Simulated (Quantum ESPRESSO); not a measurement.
## Worked example: self-consistent single point of Os (P-3m1, 2 atoms in the cell) in Quantum ESPRESSO

Computed with PBE, GBRV 1.5 ultrasoft (PBE) pseudopotentials (plane waves; Quantum ESPRESSO 7.5).

This input was run:

```fortran
&control
 calculation = 'scf'
 prefix = 'run'
 outdir = './tmp'
 pseudo_dir = './'
 tprnfor = .true.
 tstress = .true.
/
&system
 ibrav = 0
 nat = 2
 ntyp = 1
 ecutwfc = 40
 ecutrho = 320
 occupations = 'smearing'
 smearing = 'fermi-dirac'
 degauss = 0.0073499
/
&electrons
 conv_thr = 1e-10
/
ATOMIC_SPECIES
Os   190.2300  os_pbe_v1.2.uspp.F.UPF
ATOMIC_POSITIONS crystal
Os    0.333333333    0.666666667    0.261632000
Os    0.666666667    0.333333333    0.750000000
K_POINTS automatic
10 10 6  0 0 0
CELL_PARAMETERS angstrom
   1.358174970    -2.352428053     0.000000000
   1.358174970     2.352428053     0.000000000
   0.000000000     0.000000000     4.298400000
```

Log, with long lists cut:

```
     Message from routine setup:
     using ibrav=0 with symmetry is DISCOURAGED, use correct ibrav instead
     G-vector sticks info
     --------------------
     sticks:   dense  smooth     PW     G-vecs:    dense   smooth      PW
     Sum         583     295     91                18005     6327    1117

     bravais-lattice index     =            0
     lattice parameter (alat)  =       5.1332  a.u.
     unit-cell volume          =     185.3555 (a.u.)^3
     number of atoms/cell      =            2
     number of atomic types    =            1
     number of electrons       =        32.00
     number of Kohn-Sham states=           20
     kinetic-energy cutoff     =      40.0000  Ry
     charge density cutoff     =     320.0000  Ry
     scf convergence threshold =      1.0E-10
     mixing beta               =       0.7000
     number of iterations used =            8  plain     mixing
     Exchange-correlation= SLA  PW   PBE  PBE
                           (   1   4   3   4   0   0   0)

     crystal axes: (cart. coord. in units of alat)
               a(1) = (   0.500000  -0.866025   0.000000 )
               a(2) = (   0.500000   0.866025   0.000000 )
               a(3) = (   0.000000   0.000000   1.582418 )

     reciprocal axes: (cart. coord. in units 2 pi/alat)
               b(1) = (  1.000000 -0.577350  0.000000 )
               b(2) = (  1.000000  0.577350 -0.000000 )
               b(3) = ( -0.000000  0.000000  0.631944 )

     ./os_pbe_v1.2.uspp.F.UPF
     Pseudo is Ultrasoft + core correction, Zval = 16.0
     Using radial grid of  983 points,  8 beta functions with:
     Q(r) pseudized with  8 coefficients,  rinner =    1.150   1.150   1.150
                                                       1.150   1.150   1.150
                                                       1.150

     atomic species   valence    mass     pseudopotential
     Os               16.00   190.23000     Os( 1.00)

      6 Sym. Ops. (no inversion) found

   Cartesian axes

     site n.     atom                  positions (alat units)
         1        Os     tau(   1) = (   0.5000000   0.2886751   0.4140111  )
         2        Os     tau(   2) = (   0.5000000  -0.2886751   1.1868132  )

     number of k points=    72  Fermi-Dirac smearing, width (Ry)=  0.0073
                       cart. coord. in units 2pi/alat
        k(    1) = (   0.0000000   0.0000000   0.0000000), wk =   0.0033333
        k(    2) = (   0.0000000   0.0000000   0.1053241), wk =   0.0066667
        k(    3) = (   0.0000000   0.0000000   0.2106481), wk =   0.0066667
   [... 69 lines left out ...]

     Dense  grid:    18005 G-vectors     FFT dimensions: (  30,  30,  48)

     Smooth grid:     6327 G-vectors     FFT dimensions: (  24,  24,  36)

     Initial potential from superposition of free atoms

     starting charge      30.9999, renormalised to      32.0000

     negative rho (up, down):  2.611E-01 0.000E+00

     Self-consistent Calculation

     iteration #  1     ecut=    40.00 Ry     beta= 0.70
     Davidson diagonalization with overlap
     ethr =  1.00E-02,  avg # of iterations =  2.0

     negative rho (up, down):  2.659E-01 0.000E+00

     total energy              =    -397.04994758 Ry
     estimated scf accuracy    <       0.36342858 Ry

     iteration #  2     ecut=    40.00 Ry     beta= 0.70
     Davidson diagonalization with overlap
     ethr =  1.14E-03,  avg # of iterations =  2.0

     negative rho (up, down):  2.612E-01 0.000E+00

     total energy              =    -397.14817509 Ry
     estimated scf accuracy    <       0.02749175 Ry

     iteration #  3     ecut=    40.00 Ry     beta= 0.70
     Davidson diagonalization with overlap
     ethr =  8.59E-05,  avg # of iterations =  2.0

     negative rho (up, down):  2.613E-01 0.000E+00

     total energy              =    -397.15333792 Ry
     estimated scf accuracy    <       0.00009666 Ry

   [... 5 blocks of this kind left out ...]

     iteration #  9     ecut=    40.00 Ry     beta= 0.70
     Davidson diagonalization with overlap
     ethr =  1.38E-11,  avg # of iterations =  4.2

     negative rho (up, down):  2.609E-01 0.000E+00

     total energy              =    -397.15342434 Ry
     estimated scf accuracy    <          4.6E-10 Ry

     iteration # 10     ecut=    40.00 Ry     beta= 0.70
     Davidson diagonalization with overlap
     ethr =  1.42E-12,  avg # of iterations =  2.1

     negative rho (up, down):  2.609E-01 0.000E+00

     End of self-consistent calculation

          k = 0.0000 0.0000 0.0000 (   773 PWs)   bands (ev):

   -59.7576 -59.6302 -19.7606 -18.7588 -18.7588 -18.5684 -18.5684 -18.5158
    15.8770  19.0035  23.8423  23.8423  24.0983  24.6679  24.6679  25.4507
    25.4507  27.0091  28.7467  28.7467

          k = 0.0000 0.0000 0.1053 (   797 PWs)   bands (ev):

   -59.7495 -59.6385 -19.6834 -18.7467 -18.7467 -18.6029 -18.5808 -18.5808
    16.2272  19.0475  23.6648  23.6648  23.8916  24.4707  24.4707  25.9201
    25.9201  25.9770  28.7805  28.7805

   [... 70 blocks of this kind left out ...]

     the Fermi energy is    27.0269 ev

!    total energy              =    -397.15342434 Ry
     estimated scf accuracy    <          2.4E-11 Ry
     smearing contrib. (-TS)   =      -0.00322125 Ry
     internal energy E=F+TS    =    -397.15020309 Ry

     The total energy is F=E-TS. E is the sum of the following terms:
     one-electron contribution =     -39.16550353 Ry
     hartree contribution      =      43.65457870 Ry
     xc contribution           =     -75.06243994 Ry
     ewald contribution        =    -326.57683832 Ry

     convergence has been achieved in  10 iterations

     negative rho (up, down):  2.609E-01 0.000E+00

     Forces acting on atoms (cartesian axes, Ry/au):

     atom    1 type  1   force =     0.00000000    0.00000000   -0.03524024
     atom    2 type  1   force =     0.00000000    0.00000000    0.03524024

     Total force =     0.049837     Total SCF correction =     0.000002

     negative rho (up, down):  2.609E-01 0.000E+00
          total   stress  (Ry/bohr**3)                   (kbar)     P=      175.03
   0.00123850  -0.00000000   0.00000000          182.19       -0.00        0.00
   0.00000000   0.00123850   0.00000000            0.00      182.19        0.00
   0.00000000   0.00000000   0.00109249            0.00        0.00      160.71

   JOB DONE.
```

The run converged in 10 iterations.

The starting cell has typed, rounded lattice constants, without a prior relaxation at this level. Its lattice was rescaled by up to half a per cent. One atom was moved a little off its site on purpose. Spin polarisation is off. With a pressure of about 18 GPa the cell is away from its equilibrium volume at this level.

Cost on one core of a shared machine: roughly 40 s.
